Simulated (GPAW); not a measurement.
# How the smearing moves the magnetism of 1 ML Fe on Pt(111), hcp site, 2 substrate layers

Aim: see how far moments and order energies of 1 ML Fe on Pt(111), hcp site, 2 substrate layers move with the smearing, and what each rung costs.

Program: GPAW 26.7.0. Level of theory: revPBE; plane waves with GPAW's PAW setups, scalar-relativistic. Results are calculated unless marked as measured.

## Step 1: Starting point

The cell holds 3 atoms: 2 Pt and 1 Fe. Its edges and angles: a = 2.773 Å, b = 2.773 Å, c = 18.372 Å, α = 90.0°, β = 90.0°, γ = 120.0°. pseudomorphic film on the substrate's lattice, hard-sphere layer spacings, unrelaxed, 14 A of vacuum. Vacuum lies along c.

## Step 2: Rung 1 (width 0.4 eV), start ferro +

A wide smearing converges easily but acts like a high temperature on the moments; each rung narrows it.

order1.py reads:

```python
import json
import numpy as np
from ase import Atoms
from ase.parallel import paropen, parprint
from gpaw import GPAW

atoms = Atoms(['Pt', 'Pt', 'Fe'],
    cell=[[2.773131, 0.0, 0.0],
         [-1.386566, 2.401602, 0.0],
         [0.0, 0.0, 18.371594]],
    scaled_positions=[[0.0, 0.0, 0.381023],
         [0.666667, 0.333333, 0.50427],
         [0.0, 0.0, 0.618977]],
    pbc=True,
    magmoms=[0.0, 0.0, 2.8])
atoms.calc = GPAW(mode={'name': 'pw', 'ecut': 550},
    xc='revPBE',
    kpts={'size': (12, 12, 1), 'gamma': True},
    occupations={'name': 'fermi-dirac', 'width': 0.4},
    convergence={'density': 1e-05, 'energy': 1e-05},
    maxiter=200,
    symmetry={'tolerance': 1e-4},
    txt='order1.txt')
e = atoms.get_potential_energy(force_consistent=True)
res = {'free_energy': e, 'energy_sigma0': atoms.get_potential_energy(), 'fermi_energy': atoms.calc.get_fermi_level()}
res['moments'] = atoms.get_magnetic_moments().tolist()
res['total'] = atoms.get_magnetic_moment()
parprint('site moments (muB):', np.round(res['moments'], 3))
parprint(f"total moment: {res['total']:.3f} muB")
parprint(f'free energy: {e:.6f} eV')
atoms.calc.write('order1.gpw')
with paropen('results.json', 'w') as f:
    json.dump(res, f)
```

Started as:

```
> OMP_NUM_THREADS=1 mpirun -n 4 gpaw python order1.py > order1.log
```

Numbers of over 12 decimals in the logs are rounded to 6 here.

Log:

```text
site moments (muB): [0.006 0.162 2.817]
total moment: 3.086 muB
free energy: -20.214343 eV

--- order1.txt ---
Input parameters:
  mode=PW(ecut=550),
  convergence={'density': 1e-05, 'energy': 1e-05},
  kpts=MonkhorstPack(size=(12, 12, 1), gamma=True),
  maxiter=200,
  occupations=Occupations(name='fermi-dirac', width=0.4),
  symmetry=Symmetry(tolerance=0.0001),
  xc=XC(name='revPBE')

Diagonalizing LCAO Hamiltonian
Converting LCAO to pw mode

       Fe

           Pt

       Pt

Atoms  # Å, Bohr magnetons
|   | symbol |        x |        y |         z |    initial magnetic moments |
|---|--------|----------|----------|-----------|-----------------------------|
| 0 |     Pt | 0.000000 | 0.000000 |  7.000000 | ( 0.0000,  0.0000,  0.0000) |
| 1 |     Pt | 1.386567 | 0.800533 |  9.264244 | ( 0.0000,  0.0000,  0.0000) |
| 2 |     Fe | 0.000000 | 0.000000 | 11.371594 | ( 0.0000,  0.0000,  2.8000) |

Unit cell  # Å
| periodic |         x |        y |         z |   lengths |     angles |
|----------|-----------|----------|-----------|-----------|------------|
|      yes |  2.773131 | 0.000000 |  0.000000 |  2.773131 |  90.000000 |
|      yes | -1.386566 | 2.401602 |  0.000000 |  2.773131 |  90.000000 |
|      yes |  0.000000 | 0.000000 | 18.371594 | 18.371594 | 120.000008 |

Number of symmetries: 6

BZ-sampling:
  Number of BZ points: 144
  Number of IBZ points: 19

  Monkhorst-Pack size: [12, 12, 1]
  Monkhorst-Pack shift: [0.041667, 0.041667, 0.0]

Plane wave coefficients: 3613
Cutoff: 550.0 eV

Spin-components: 2 (collinear spins)
Bands:           30
Projectors:      18
Spin-degeneracy: 1
Datatype:        complex128

Parallelization:
  kpt:    4
  domain: 1
  band:   1

Density:
  Valence electrons: 40.0
  Components: 2
  Grid points: [ 15  15 100]
  Charge: 0.0  # |e|

Potential:
  Grid points: [ 15  15 100]

[... setups left out ...]
Reference energy: -1035394.547093  # eV

eigensolver:
  PPCG
  Converge bands: occupied
  niter=2

density mixing:
  MSR1-Mixer
  Pratt-step length: 0.05
  Maximum mixing coefficient: 0.75
  Old densities: 10
  SVD Regularization: 0.005
  Good broyden scale: 1.0
  Trust region scale: 1.0
  Backstep threshold: 4.0
  History deletion threshold: 6.0
  Fourier metric: weight=20.0, sigma=0.015

occupation numbers:
  Fermi-Dirac:
    width: 0.4000  # eV

poisson solver:
  ecut: 4400.0  # eV

xc functional:
  name: revPBE with 2 nearest neighbor stencil

convergence criteria:
- Maximum integral of absolute [dens]ity change: 1e-05 electrons / valence electron
- Maximum [total energy] change in last 3 cyles: 1e-05 eV / valence electron
- Maximum integral of absolute [eigenst]ate change: 4e-08 eV^2 / valence electron
maximum number of iterations: 200

SCF iterations
|iter     |      energy | eigst |  dens |  magmom |
|---------|-------------|-------|-------|---------|
|iter:   1|       0s |  -25.618772 | +0.22 |       |  +2.8023|
|iter:   2|       1s |  -33.147238 | -0.53 | -0.62 |  +2.6924|
|iter:   3|       2s |  -20.477013 | -1.08 | -0.71 |  +2.7125|
|iter:   4|       3s |  -20.863438 | -1.48 | -1.09 |  +2.7458|
|iter:   5|       4s |  -19.629814 | -1.77 | -0.85 |  +2.7034|
|iter:   6|       5s |  -19.675751 | -1.93 | -1.24 |  +2.7335|
|iter:   7|       6s |  -19.149719 | -1.99 | -1.13 |  +2.7497|
|iter:   8|       7s |  -19.160726 | -2.48 | -1.57 |  +2.7722|
|iter:   9|       8s |  -19.161849 | -3.08 | -1.69 |  +2.7938|
|iter:  10|       9s |  -19.184294 | -3.37 | -1.81 |  +2.8127|
|iter:  11|      10s |  -19.190374 | -3.14 | -1.87 |  +2.8435|
|iter:  12|      12s |  -19.225300 | -3.55 | -2.08 |  +2.8682|
|iter:  13|      13s |  -19.234486 | -3.50 | -1.97 |  +2.9267|
|iter:  14|      14s |  -19.224549 | -3.61 | -2.07 |  +3.0053|
|iter:  15|      15s |  -19.238190 | -4.10 | -2.54 |  +3.0708|
|iter:  16|      16s |  -19.235063 | -4.41 | -2.57 |  +3.0916|
|iter:  17|      17s |  -19.235039 | -5.20 | -3.15 |  +3.0872|
|iter:  18|      18s |  -19.234134 | -5.42 | -3.30 |  +3.0874|
|iter:  19|      19s |  -19.234310 | -5.71 | -3.31 |  +3.0872|
|iter:  20|      20s |  -19.234613 | -6.41 | -3.76 |  +3.0872|
|iter:  21|      21s |  -19.234555c| -7.44c| -4.20 |  +3.0869|
|iter:  22|      22s |  -19.234529c| -7.64c| -4.60 |  +3.0864|
|iter:  23|      22s |  -19.234526c| -8.12c| -5.03c|  +3.0864|

Converged in 23 steps
Energy contributions relative to reference atoms: (reference = -1035394.547093)

Energy contributions:
  Kinetic:          -2.470521
  Coulomb:           0.156396
  Zero:             -1.055452
  External:          0.000000
  Xc:              -14.885130
  Entropy:          -1.959636
  Spinorbit:         0.000000
  ----------------------------
  Free energy:     -20.214343
  Extrapolated:    -19.234526

dipole moment: (-4.676643, -15.957663, 0.054247)  # |e|*Ang

Total magnetic moment: (0.000000, 0.000000, 3.086353)

Local magnetic moments
|        x |        y |        z |
|----------|----------|----------|
| 0.000000 | 0.000000 | 0.005715 |  # Pt   0
| 0.000000 | 0.000000 | 0.162182 |  # Pt   1
| 0.000000 | 0.000000 | 2.816809 |  # Fe   2

Fermi level: 0.841
Eigenvalues  # (at kpt = [-0.000, -0.000, 0.000])
| band index |      eig [eV] | occ [0-1] |      eig [eV] | occ [0-1] |
|------------|---------------|-----------|---------------|-----------|
|          0 |       -52.235 |     1.000 |       -52.095 |     1.000 |
|        ... |               |           |               |           |
|         14 |        -2.126 |     0.999 |        -0.947 |     0.989 |
|         15 |        -1.803 |     0.999 |        -0.947 |     0.989 |
|         16 |        -1.803 |     0.999 |        -0.577 |     0.972 |
|         17 |        -1.218 |     0.994 |         0.234 |     0.820 |
|         18 |        -1.218 |     0.994 |         0.234 |     0.820 |
|         19 |        -0.448 |     0.962 |         0.789 |     0.532 |
|         20 |        -0.448 |     0.962 |         1.222 |     0.278 |
|         21 |        -0.343 |     0.951 |         1.222 |     0.278 |
|         22 |         0.362 |     0.768 |         1.427 |     0.187 |
|         23 |         0.362 |     0.768 |         2.086 |     0.043 |
|         24 |         1.302 |     0.240 |         2.086 |     0.043 |
|         25 |         5.198 |     0.000 |         5.291 |     0.000 |
|         26 |         5.992 |     0.000 |         6.028 |     0.000 |
|         27 |         6.883 |     0.000 |         7.011 |     0.000 |
|         28 |         8.993 |     0.000 |         9.104 |     0.000 |
|         29 |         9.768 |     0.000 |         9.953 |     0.000 |

No gap
No difference between direct/indirect transitions
```

Elapsed: 28 s, on 4 MPI ranks of Intel Xeon Platinum 8488C (Sapphire Rapids), shared host; peak memory 0.93 GiB; 1.8 min of CPU time.

Spin moment in the augmentation sphere by atom:

| atom | spin moment in the augmentation sphere (μB) |
| --- | --- |
| Pt1 | 0.01 |
| Pt2 | 0.16 |
| Fe3 | 2.82 |

Numbers from this step:

| Property | Result |
| --- | --- |
| magnetization | 3.086 μB |
| final state | ferromagnetic |

After 23 cycles the largest moment stands at 2.82 μB.

## Step 3: Rung 1 (width 0.4 eV), start antiferro q=(0,1/2,0) +-

The second start gives the energy difference between the two end states, the quantity that is followed up the ladder. Its q is in fractions of the reciprocal vectors of the first run's cell.

order2.py reads:

```python
import json
import numpy as np
from ase import Atoms
from ase.parallel import paropen, parprint
from gpaw import GPAW

atoms = Atoms(['Pt', 'Pt', 'Pt', 'Pt', 'Fe', 'Fe'],
    cell=[[2.773131, 0.0, 0.0],
         [-2.773132, 4.803204, 0.0],
         [0.0, 0.0, 18.371594]],
    scaled_positions=[[0.0, 0.0, 0.381023],
         [0.0, 0.5, 0.381023],
         [0.666667, 0.1666665, 0.50427],
         [0.666667, 0.6666665, 0.50427],
         [0.0, 0.0, 0.618977],
         [0.0, 0.5, 0.618977]],
    pbc=True,
    magmoms=[0.0, 0.0, 0.0, 0.0, 2.8, -2.8])
atoms.calc = GPAW(mode={'name': 'pw', 'ecut': 550},
    xc='revPBE',
    kpts={'size': (12, 6, 1), 'gamma': True},
    occupations={'name': 'fermi-dirac', 'width': 0.4},
    convergence={'density': 1e-05, 'energy': 1e-05},
    maxiter=200,
    symmetry={'tolerance': 1e-4},
    txt='order2.txt')
e = atoms.get_potential_energy(force_consistent=True)
res = {'free_energy': e, 'energy_sigma0': atoms.get_potential_energy(), 'fermi_energy': atoms.calc.get_fermi_level()}
res['moments'] = atoms.get_magnetic_moments().tolist()
res['total'] = atoms.get_magnetic_moment()
parprint('site moments (muB):', np.round(res['moments'], 3))
parprint(f"total moment: {res['total']:.3f} muB")
parprint(f'free energy: {e:.6f} eV')
atoms.calc.write('order2.gpw')
with paropen('results.json', 'w') as f:
    json.dump(res, f)
```

Started as:

```
> OMP_NUM_THREADS=1 mpirun -n 4 gpaw python order2.py > order2.log
```

Log:

```text
site moments (muB): [ 0.008 -0.008  0.036 -0.036  2.711 -2.711]
total moment: 0.000 muB
free energy: -40.359394 eV

--- order2.txt ---
Input parameters:
  mode=PW(ecut=550),
  convergence={'density': 1e-05, 'energy': 1e-05},
  kpts=MonkhorstPack(size=(12, 6, 1), gamma=True),
  maxiter=200,
  occupations=Occupations(name='fermi-dirac', width=0.4),
  symmetry=Symmetry(tolerance=0.0001),
  xc=XC(name='revPBE')

Diagonalizing LCAO Hamiltonian
Converting LCAO to pw mode

        Fe
           Fe
            Pt
               Pt

        Pt

           Pt

Atoms  # Å, Bohr magnetons
|   | symbol |         x |        y |         z |    initial magnetic moments |
|---|--------|-----------|----------|-----------|-----------------------------|
| 0 |     Pt |  0.000000 | 0.000000 |  7.000000 | ( 0.0000,  0.0000,  0.0000) |
| 1 |     Pt | -1.386566 | 2.401602 |  7.000000 | ( 0.0000,  0.0000,  0.0000) |
| 2 |     Pt |  1.386567 | 0.800533 |  9.264244 | ( 0.0000,  0.0000,  0.0000) |
| 3 |     Pt |  0.000001 | 3.202135 |  9.264244 | ( 0.0000,  0.0000,  0.0000) |
| 4 |     Fe |  0.000000 | 0.000000 | 11.371594 | ( 0.0000,  0.0000,  2.8000) |
| 5 |     Fe | -1.386566 | 2.401602 | 11.371594 | ( 0.0000,  0.0000, -2.8000) |

Number of symmetries: 1

BZ-sampling:
  Number of BZ points: 72
  Number of IBZ points: 38

  Monkhorst-Pack size: [12, 6, 1]
  Monkhorst-Pack shift: [0.041667, 0.083333, 0.0]

Plane wave coefficients: 7202
Cutoff: 550.0 eV

Spin-components: 2 (collinear spins)
Bands:           52
Projectors:      36
Spin-degeneracy: 1
Datatype:        complex128

Parallelization:
  kpt:    4
  domain: 1
  band:   1

Density:
[...]
Converged in 26 steps
Energy contributions relative to reference atoms: (reference = -2070789.094186)

Energy contributions:
  Kinetic:          -6.971817
  Coulomb:           1.975376
  Zero:             -2.106503
  External:          0.000000
  Xc:              -29.108544
  Entropy:          -4.147906
  Spinorbit:         0.000000
  ----------------------------
  Free energy:     -40.359394
  Extrapolated:    -38.285441

dipole moment: (-9.361120, -31.927185, 0.106051)  # |e|*Ang

Total magnetic moment: (0.000000, 0.000000, 0.000001)

Local magnetic moments
|        x |        y |         z |
|----------|----------|-----------|
| 0.000000 | 0.000000 |  0.008074 |  # Pt   0
| 0.000000 | 0.000000 | -0.008074 |  # Pt   1
| 0.000000 | 0.000000 |  0.036421 |  # Pt   2
| 0.000000 | 0.000000 | -0.036421 |  # Pt   3
| 0.000000 | 0.000000 |  2.711343 |  # Fe   4
| 0.000000 | 0.000000 | -2.711342 |  # Fe   5

Fermi level: 0.845
Eigenvalues  # (at kpt = [-0.000, 0.000, 0.000])
| band index |      eig [eV] | occ [0-1] |      eig [eV] | occ [0-1] |
|------------|---------------|-----------|---------------|-----------|
|          0 |       -52.342 |     1.000 |       -52.342 |     1.000 |
|        ... |               |           |               |           |
|         32 |        -0.651 |     0.977 |        -0.651 |     0.977 |
|         33 |        -0.582 |     0.973 |        -0.582 |     0.973 |
|         34 |        -0.352 |     0.952 |        -0.352 |     0.952 |
|         35 |         0.055 |     0.878 |         0.055 |     0.878 |
[...]
|         45 |         1.896 |     0.067 |         1.896 |     0.067 |
|         46 |         2.220 |     0.031 |         2.220 |     0.031 |
|         47 |         2.434 |     0.018 |         2.434 |     0.018 |
|        ... |               |           |               |           |
|         51 |         6.331 |     0.000 |         6.331 |     0.000 |

No gap
No difference between direct/indirect transitions
```

Wall time 3.3 min (4 MPI ranks); peak memory 1.7 GiB.

Spin moment in the augmentation sphere by atom:

| atom | spin moment in the augmentation sphere (μB) |
| --- | --- |
| Pt1 | 0.01 |
| Pt2 | -0.01 |
| Pt3 | 0.04 |
| Pt4 | -0.04 |
| Fe5 | 2.71 |
| Fe6 | -2.71 |

Read from the output:

| Property | Result |
| --- | --- |
| magnetization | 0 μB |
| final state | antiferromagnetic |

This start lies +34.6 meV a seeded atom from the first; its largest moment is 2.71 μB.

## Step 4: Rung 2 (width 0.2 eV), start ferro +

order1.py is the script of step 2 with these lines changed:

```diff
@@ -18,3 +18,3 @@
     kpts={'size': (12, 12, 1), 'gamma': True},
-    occupations={'name': 'fermi-dirac', 'width': 0.4},
+    occupations={'name': 'fermi-dirac', 'width': 0.2},
     convergence={'density': 1e-05, 'energy': 1e-05},
```

Started as:

```
> OMP_NUM_THREADS=1 mpirun -n 4 gpaw python order1.py > order1.log
```

Log:

```text
site moments (muB): [0.035 0.265 2.989]
total moment: 3.352 muB
free energy: -19.475667 eV

--- order1.txt ---
Input parameters:
  mode=PW(ecut=550),
  convergence={'density': 1e-05, 'energy': 1e-05},
  kpts=MonkhorstPack(size=(12, 12, 1), gamma=True),
  maxiter=200,
  occupations=Occupations(name='fermi-dirac', width=0.2),
  symmetry=Symmetry(tolerance=0.0001),
  xc=XC(name='revPBE')

Diagonalizing LCAO Hamiltonian
[...]
|         16 |        -1.893 |     1.000 |        -0.530 |     0.999 |
|         17 |        -1.339 |     1.000 |         0.381 |     0.887 |
[...]
|         26 |         6.004 |     0.000 |         6.040 |     0.000 |
|         27 |         6.866 |     0.000 |         7.002 |     0.000 |
|         28 |         8.981 |     0.000 |         9.101 |     0.000 |
|         29 |         9.776 |     0.000 |         9.981 |     0.000 |

No gap
No difference between direct/indirect transitions

[key lines of the parts left out:]
Free energy:     -19.475667
Converged in 24 steps
dipole moment: (-4.678957, -15.958420, 0.067526)  # |e|*Ang
Fermi level: 0.794
```

Run time: 28 s. Hardware: 4 MPI ranks; peak memory 0.93 GiB.

This step gave:

```yaml
magnetization: 3.352 μB
final_state: ferromagnetic
largest_moment: 2.989 μB
```

The largest moment moves by +0.17 μB from rung 1, at 1.0 times its CPU time.

## Step 5: Rung 2 (width 0.2 eV), start antiferro q=(0,1/2,0) +-

order2.py is the script of step 3 with these lines changed:

```diff
@@ -21,3 +21,3 @@
     kpts={'size': (12, 6, 1), 'gamma': True},
-    occupations={'name': 'fermi-dirac', 'width': 0.4},
+    occupations={'name': 'fermi-dirac', 'width': 0.2},
     convergence={'density': 1e-05, 'energy': 1e-05},
```

Started as:

```
> OMP_NUM_THREADS=1 mpirun -n 4 gpaw python order2.py > order2.log
```

Log:

```text
site moments (muB): [ 0.012 -0.012  0.057 -0.057  2.889 -2.889]
total moment: 0.000 muB
free energy: -38.737611 eV

--- order2.txt ---
Input parameters:
  mode=PW(ecut=550),
  convergence={'density': 1e-05, 'energy': 1e-05},
  kpts=MonkhorstPack(size=(12, 6, 1), gamma=True),
  maxiter=200,
  occupations=Occupations(name='fermi-dirac', width=0.2),
  symmetry=Symmetry(tolerance=0.0001),
  xc=XC(name='revPBE')

[...]
|         34 |        -0.374 |     0.997 |        -0.374 |     0.997 |
[...]
|         44 |         1.817 |     0.006 |         1.817 |     0.006 |
|         45 |         1.822 |     0.006 |         1.822 |     0.006 |
|         46 |         2.217 |     0.001 |         2.217 |     0.001 |
|        ... |               |           |               |           |
|         51 |         6.258 |     0.000 |         6.258 |     0.000 |

No gap
No difference between direct/indirect transitions

[key lines of the parts left out:]
Free energy:     -38.737611
Converged in 27 steps
dipole moment: (-9.371775, -31.935939, 0.127201)  # |e|*Ang
Fermi level: 0.809
```

The job ended after 3.5 min (4 MPI ranks; peak memory 1.7 GiB; 14 min of CPU time).

This step gave:

* magnetization: 0 μB
* final state: antiferromagnetic
* largest moment: 2.889 μB

This start lies +106.9 meV a seeded atom from the first, a change of +72.2 meV since rung 1; its largest moment is 2.89 μB.

## Step 6: Rung 3 (width 0.1 eV), start ferro +

order1.py is the script of step 4 with these lines changed:

```diff
@@ -18,3 +18,3 @@
     kpts={'size': (12, 12, 1), 'gamma': True},
-    occupations={'name': 'fermi-dirac', 'width': 0.2},
+    occupations={'name': 'fermi-dirac', 'width': 0.1},
     convergence={'density': 1e-05, 'energy': 1e-05},
```

Started as:

```
> OMP_NUM_THREADS=1 mpirun -n 4 gpaw python order1.py > order1.log
```

Log:

```text
site moments (muB): [0.046 0.303 3.005]
total moment: 3.399 muB
free energy: -19.285548 eV

--- order1.txt ---
Input parameters:
  mode=PW(ecut=550),
  convergence={'density': 1e-05, 'energy': 1e-05},
  kpts=MonkhorstPack(size=(12, 12, 1), gamma=True),
  maxiter=200,
  occupations=Occupations(name='fermi-dirac', width=0.1),
  symmetry=Symmetry(tolerance=0.0001),
  xc=XC(name='revPBE')

Diagonalizing LCAO Hamiltonian
[...]
|         16 |        -1.877 |     1.000 |        -0.494 |     1.000 |
|         17 |        -1.330 |     1.000 |         0.459 |     0.954 |
[...]
|         26 |         6.007 |     0.000 |         6.043 |     0.000 |
|         27 |         6.857 |     0.000 |         6.998 |     0.000 |
|         28 |         8.976 |     0.000 |         9.104 |     0.000 |
|         29 |         9.783 |     0.000 |         9.999 |     0.000 |

No gap
No difference between direct/indirect transitions

[key lines of the parts left out:]
Free energy:     -19.285548
Converged in 25 steps
dipole moment: (-4.679508, -15.956490, 0.075628)  # |e|*Ang
Fermi level: 0.762
```

Elapsed: 29 s, on 4 MPI ranks; peak memory 0.93 GiB; 1.9 min of CPU time.

This step gave:

| Quantity | Value |
| --- | --- |
| magnetization | 3.399 μB |
| final state | ferromagnetic |
| largest moment | 3.005 μB |

The largest moment moves by +0.02 μB from rung 2, at 1.0 times its CPU time.

(Part 1 of 2 ends here.)

[Logs and program files are shortened in this print: banners, set-up blocks, solver, clock and traceback lines can be left out without a mark of their own.]

[Logs are printed without paths, hosts, clocks, repeated set-up lines and the standing remarks that a program may print on its own settings, such as how far it seeks lower states.]

[Hosts, paths, dates, database ids (printed as entryN), source tags and the programs' standing remarks are cut or masked in the printed files.]

[Where a cell is said to come from a database of computed structures, the database is the Materials Project.]
